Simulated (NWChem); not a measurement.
```json
[
 {"": "A", "SMILES": "C=C([SiH3])Cl", "formula": "C2H5ClSi", "geometry optimised at": "PBE-D3(BJ)/def2-SVP"},
 {"": "B", "SMILES": "CO[Si]Br", "formula": "CH3BrOSi, singlet", "geometry optimised at": "PBE-D3(BJ)/def2-SVP"},
 {"": "C", "SMILES": "NC=C=C[SiH3]", "formula": "C3H7NSi", "geometry optimised at": "PBE0/def2-SVP"},
 {"": "D", "SMILES": "C1OCC1F", "formula": "C3H5FO", "geometry optimised at": "PBE0/def2-SVP"}
]
```

Q: Rank by solvation free energy in water, lowest first, as NWChem gives it at PBE0/6-31G* with SMD on gas-phase geometries. Flexible species stand in one conformer each, which need not be the lowest.

A: D (-3.2 kcal/mol), C (-2.3 kcal/mol), B (-1.5 kcal/mol), A (1.6 kcal/mol)
